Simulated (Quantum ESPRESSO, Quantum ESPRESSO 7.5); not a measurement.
# Complex bands of KMgI3 (cubic perovskite type) under compression and tension

Wanted: energy, gap and decay constants of KMgI3 (cubic perovskite type) over a range of lattice constants.

Calculated with Quantum ESPRESSO 7.5; plane-wave DFT, PBE, GBRV ultrasoft pseudopotentials.

The structure was built from a prototype and need not be the compound's stable phase.

### Step 1. The structure

It takes space group Pm-3m (No. 221, cubic). The conventional cell has a = 5.410 Å, b = 5.410 Å, c = 5.410 Å, α = 90.00°, β = 90.00°, γ = 90.00°. K has 12 I at 3.83 Å nearest. I has 2 Mg at 2.71 Å and 4 K at 3.83 Å nearest. Mg has 6 I at 2.71 Å nearest. Farther neighbours and most contacts between anions are not listed.

Structure file:

```cif
data_structure
_symmetry_space_group_name_H-M 'Pm-3m'
_symmetry_Int_Tables_number 221
_cell_length_a 5.4100
_cell_length_b 5.4100
_cell_length_c 5.4100
_cell_angle_alpha 90.000
_cell_angle_beta 90.000
_cell_angle_gamma 90.000
_cell_volume 158.34
loop_
_atom_site_label
_atom_site_type_symbol
_atom_site_symmetry_multiplicity
_atom_site_Wyckoff_symbol
_atom_site_fract_x
_atom_site_fract_y
_atom_site_fract_z
_atom_site_occupancy
K1 K 1 a 0.00000 0.00000 0.00000 1
I1 I 3 c 0.50000 0.50000 0.00000 1
Mg1 Mg 1 b 0.50000 0.50000 0.50000 1
```

### Step 2. SCF with pw.x, a = 5.41 Å

pwcond needs a cell whose third axis lies along the current and stands perpendicular to the other two.

Input file a0.scf.in:

```
&control
  prefix = 'a0.scf'
  outdir = './out'
  pseudo_dir = './pseudo'
  calculation = 'scf'
  tprnfor = .true.
/
&system
  ibrav = 0
  nat = 5
  ntyp = 3
  ecutwfc = 40
  ecutrho = 200
  occupations = 'fixed'
  nbnd = 24
/
&electrons
  conv_thr = 1e-09
  mixing_beta = 0.6
  electron_maxstep = 120
/
ATOMIC_SPECIES
  K   39.0983  k_pbe_v1.4.uspp.F.UPF
  I   126.9045  i_pbe_v1.uspp.F.UPF
  Mg  24.3050  mg_pbe_v1.4.uspp.F.UPF
CELL_PARAMETERS angstrom
  5.41000000000000 0.00000000000000 0.00000000000000
  0.00000000000000 5.41000000000000 0.00000000000000
  0.00000000000000 0.00000000000000 5.41000000000000
ATOMIC_POSITIONS crystal
  K   0.000000000000 0.000000000000 0.000000000000
  I   0.500000000000 0.500000000000 0.000000000000
  Mg  0.500000000000 0.500000000000 0.500000000000
  I   0.500000000000 0.000000000000 0.500000000000
  I   0.000000000000 0.500000000000 0.500000000000
K_POINTS automatic
  6 6 6 0 0 0
```

Launch:

```sh
$ OMP_NUM_THREADS=1 mpirun -n 4 pw.x -nk 4 -in a0.scf.in > a0.scf.out
```

What it wrote:

```text
Program PWSCF v.7.5 starts
[citation notice left out]

     Parallel version (MPI & OpenMP), running on       4 processor cores
     Number of MPI processes:                 4
     Threads/MPI process:                     1

     MPI processes distributed on     1 nodes
[...]
Current dimensions of program PWSCF are:
     Max number of different atomic species (ntypx) = 10
     Max number of k-points (npk) =  40000
     Max angular momentum in pseudopotentials (lmaxx) =  4
     Message from routine setup:
     using ibrav=0 with symmetry is DISCOURAGED, use correct ibrav instead

     K-points division:     npool     =       4
     Subspace diagonalization in iterative solution of the eigenvalue problem:
     a serial algorithm will be used

     G-vector sticks info
     --------------------
     sticks:   dense  smooth     PW     G-vecs:    dense   smooth      PW
     Sum        1653    1321    385                50883    36377    5743

     Using Slab Decomposition

     bravais-lattice index     =            0
     lattice parameter (alat)  =      10.2234  a.u.
     unit-cell volume          =    1068.5341 (a.u.)^3
     number of atoms/cell      =            5
     number of atomic types    =            3
     number of electrons       =        40.00
     number of Kohn-Sham states=           24
     kinetic-energy cutoff     =      40.0000  Ry
     charge density cutoff     =     200.0000  Ry
     scf convergence threshold =      1.0E-09
     mixing beta               =       0.6000
     number of iterations used =            8  plain     mixing
     Exchange-correlation=  SLA  PW   PBX  PBC
                           (   1   4   3   4   0   0   0)

     celldm(1)=  10.223418  celldm(2)=   0.000000  celldm(3)=   0.000000
     celldm(4)=   0.000000  celldm(5)=   0.000000  celldm(6)=   0.000000

     crystal axes: (cart. coord. in units of alat)
               a(1) = (   1.000000   0.000000   0.000000 )
               a(2) = (   0.000000   1.000000   0.000000 )
               a(3) = (   0.000000   0.000000   1.000000 )

     reciprocal axes: (cart. coord. in units 2 pi/alat)
               b(1) = (  1.000000  0.000000  0.000000 )
               b(2) = (  0.000000  1.000000  0.000000 )
               b(3) = (  0.000000  0.000000  1.000000 )

     PseudoPot. # 1 for K  read from file:
     ./pseudo/k_pbe_v1.4.uspp.F.UPF
     Pseudo is Ultrasoft + core correction, Zval =  9.0
     Generated by new atomic code, or converted to UPF format
     Using radial grid of  841 points,  6 beta functions with:
                l(1) =   0
                l(2) =   0
                l(3) =   1
                l(4) =   1
                l(5) =   2
                l(6) =   2
     Q(r) pseudized with  6 coefficients,  rinner =    1.500   1.500   1.500
                                                       1.500   1.500

     PseudoPot. # 2 for I  read from file:
     ./pseudo/i_pbe_v1.uspp.F.UPF
     Pseudo is Ultrasoft + core correction, Zval =  7.0
     Generated by new atomic code, or converted to UPF format
     Using radial grid of  893 points,  6 beta functions with:
                l(1) =   0
                l(2) =   0
                l(3) =   1
                l(4) =   1
                l(5) =   2
                l(6) =   2
     Q(r) pseudized with  8 coefficients,  rinner =    1.500   1.500   1.500
                                                       1.500   1.500

     PseudoPot. # 3 for Mg read from file:
     ./pseudo/mg_pbe_v1.4.uspp.F.UPF
     Pseudo is Ultrasoft, Zval = 10.0
     Generated by new atomic code, or converted to UPF format
     Using radial grid of  821 points,  7 beta functions with:
                l(1) =   0
                l(2) =   0
                l(3) =   0
                l(4) =   1
                l(5) =   1
                l(6) =   2
                l(7) =   2
     Q(r) pseudized with  8 coefficients,  rinner =    1.200   1.200   1.200
                                                       1.200   1.200

     atomic species   valence    mass     pseudopotential
     K                 9.00    39.09830     K ( 1.00)
     I                 7.00   126.90450     I ( 1.00)
     Mg               10.00    24.30500     Mg( 1.00)

     48 Sym. Ops., with inversion, found

   Cartesian axes

     site n.     atom                  positions (alat units)
         1        K      tau(   1) = (   0.0000000   0.0000000   0.0000000  )
         2        I      tau(   2) = (   0.5000000   0.5000000   0.0000000  )
         3        Mg     tau(   3) = (   0.5000000   0.5000000   0.5000000  )
         4        I      tau(   4) = (   0.5000000   0.0000000   0.5000000  )
         5        I      tau(   5) = (   0.0000000   0.5000000   0.5000000  )

     number of k points=    20
                       cart. coord. in units 2pi/alat
        k(    1) = (   0.0000000   0.0000000   0.0000000), wk =   0.0092593
        k(    2) = (   0.0000000   0.0000000   0.1666667), wk =   0.0555556
        k(    3) = (   0.0000000   0.0000000   0.3333333), wk =   0.0555556
        k(    4) = (   0.0000000   0.0000000  -0.5000000), wk =   0.0277778
        k(    5) = (   0.0000000   0.1666667   0.1666667), wk =   0.1111111
        k(    6) = (   0.0000000   0.1666667   0.3333333), wk =   0.2222222
        k(    7) = (   0.0000000   0.1666667  -0.5000000), wk =   0.1111111
        k(    8) = (   0.0000000   0.3333333   0.3333333), wk =   0.1111111
        k(    9) = (   0.0000000   0.3333333  -0.5000000), wk =   0.1111111
        k(   10) = (   0.0000000  -0.5000000  -0.5000000), wk =   0.0277778
[...]
k(   20) = (  -0.5000000  -0.5000000  -0.5000000), wk =   0.0092593

     Dense  grid:    50883 G-vectors     FFT dimensions: (  48,  48,  48)

     Smooth grid:    36377 G-vectors     FFT dimensions: (  45,  45,  45)

     Estimated max dynamical RAM per process >      94.21 MB

     Estimated total dynamical RAM >     339.56 MB

     Check: negative core charge=   -0.000003

     Initial potential from superposition of free atoms

     starting charge      39.1960, renormalised to      40.0000
     Starting wfcs are   25 randomized atomic wfcs

     total cpu time spent up to now is        1.0 secs

     per-process dynamical memory:    48.8 Mb

     Self-consistent Calculation

     iteration #  1     ecut=    40.00 Ry     beta= 0.60
     Davidson diagonalization with overlap
     ethr =  1.00E-02,  avg # of iterations =  6.0

     Threshold (ethr) on eigenvalues was too large:
     Diagonalizing with lowered threshold

     Davidson diagonalization with overlap
     ethr =  4.78E-04,  avg # of iterations =  4.5

     total cpu time spent up to now is        3.4 secs

     total energy              =    -379.58181371 Ry
     estimated scf accuracy    <       0.17844644 Ry

     iteration #  2     ecut=    40.00 Ry     beta= 0.60
[...]
total energy              =    -379.62231801 Ry
     estimated scf accuracy    <       0.00550200 Ry

     iteration #  3     ecut=    40.00 Ry     beta= 0.60
[...]
total energy              =    -379.62390399 Ry
     estimated scf accuracy    <       0.00100846 Ry

     iteration #  4     ecut=    40.00 Ry     beta= 0.60
[...]
total energy              =    -379.62407846 Ry
     estimated scf accuracy    <       0.00009622 Ry

     iteration #  5     ecut=    40.00 Ry     beta= 0.60
[...]
total energy              =    -379.62409649 Ry
     estimated scf accuracy    <       0.00001426 Ry

     iteration #  6     ecut=    40.00 Ry     beta= 0.60
[...]
total energy              =    -379.62410404 Ry
     estimated scf accuracy    <       0.00000124 Ry

     iteration #  7     ecut=    40.00 Ry     beta= 0.60
[...]
total energy              =    -379.62410470 Ry
     estimated scf accuracy    <       0.00000003 Ry

     iteration #  8     ecut=    40.00 Ry     beta= 0.60
[...]
total energy              =    -379.62410476 Ry
     estimated scf accuracy    <          3.3E-09 Ry

     iteration #  9     ecut=    40.00 Ry     beta= 0.60
[...]
End of self-consistent calculation

          k = 0.0000 0.0000 0.0000 (  4553 PWs)   bands (ev):

   -70.7512 -37.5258 -37.5258 -37.5258 -24.8725  -8.3490  -8.3490  -8.3490
    -8.0318  -6.6264  -6.6264   0.8231   0.8231   0.8231   3.7102   3.7102
     3.7102   4.3077   4.3077   4.3077   6.3522   8.6594   9.4586   9.4644

          k = 0.0000 0.0000 0.1667 (  4565 PWs)   bands (ev):

   -70.7512 -37.5258 -37.5258 -37.5257 -24.8724  -8.3828  -8.3485  -8.3485
    -7.9322  -6.7162  -6.6223   0.8931   0.8931   0.9277   3.5770   3.5770
     3.5923   3.8392   4.1940   4.1940   6.7876   9.1327   9.5553   9.6808

          k = 0.0000 0.0000 0.3333 (  4572 PWs)   bands (ev):

   -70.7512 -37.5258 -37.5258 -37.5256 -24.8723  -8.4270  -8.3474  -8.3474
    -7.7080  -6.9439  -6.6141   1.0591   1.0591   1.2310   3.0097   3.2268
     3.2268   3.3800   4.0725   4.0725   7.8185   9.8279   9.8791  10.2722

          k = 0.0000 0.0000-0.5000 (  4524 PWs)   bands (ev):

   -70.7512 -37.5258 -37.5258 -37.5255 -24.8723  -8.4432  -8.3464  -8.3464
    -7.5308  -7.1280  -6.6100   1.1621   1.1621   1.5089   2.5205   3.0233
     3.0233   3.2832   4.0378   4.0378   8.8442   9.7475  10.1896  10.2356

          k = 0.0000 0.1667 0.1667 (  4593 PWs)   bands (ev):

   -70.7512 -37.5258 -37.5257 -37.5257 -24.8724  -8.3918  -8.3578  -8.3481
    -7.8500  -6.7467  -6.6706   0.6644   0.9665   1.3265   3.0295   3.4965
     3.6036   3.7596   4.0267   4.2906   7.1092   9.4546   9.8199   9.9582

          k = 0.0000 0.1667 0.3333 (  4575 PWs)   bands (ev):

   -70.7512 -37.5258 -37.5257 -37.5256 -24.8723  -8.4170  -8.3589  -8.3468
    -7.6485  -6.9385  -6.6826   0.6236   1.1426   1.8057   2.4040   3.1974
     3.2109   3.8090   3.8341   4.1524   8.0231  10.2010  10.3008  10.6366

[...]
highest occupied, lowest unoccupied level (ev):     4.9594    6.3522

!    total energy              =    -379.62410476 Ry
     estimated scf accuracy    <          6.3E-10 Ry

     The total energy is the sum of the following terms:
     one-electron contribution =    -142.63904197 Ry
     hartree contribution      =      82.04621115 Ry
     xc contribution           =    -171.65120633 Ry
     ewald contribution        =    -147.38006760 Ry

     convergence has been achieved in   9 iterations

     Forces acting on atoms (cartesian axes, Ry/au):

     atom    1 type  1   force =     0.00000000    0.00000000    0.00000000
     atom    2 type  2   force =     0.00000000    0.00000000    0.00000000
     atom    3 type  3   force =     0.00000000    0.00000000    0.00000000
     atom    4 type  2   force =     0.00000000    0.00000000    0.00000000
     atom    5 type  2   force =     0.00000000    0.00000000    0.00000000

     Total force =     0.000000     Total SCF correction =     0.000000

[...]
=------------------------------------------------------------------------------=
   JOB DONE.
=------------------------------------------------------------------------------=
```

It took 17 s on 4 MPI ranks of Arm Neoverse V2, shared host; peak memory 0.38 GiB; 67 s of CPU time.

This step gave:

* free energy: -5165.0491 eV
* valence top, on the run's zero: 4.959 eV
* conduction bottom, on the run's zero: 6.352 eV
* gap by band count: 1.393 eV

(Part 1 of 4 ends here.)

[Logs are printed without paths, hosts, clocks, repeated set-up lines and the standing remarks that a program may print on its own settings, such as how far it seeks lower states.]

[Hosts, paths, dates, database ids (printed as entryN), source tags and the programs' standing remarks are cut or masked in the printed files.]

[Maps of the electrostatic potential energy from the unnamed code leave out the sawtooth potential of an applied field or a dipole correction, so their vacuum need not be flat; planar profiles and work functions include it.]
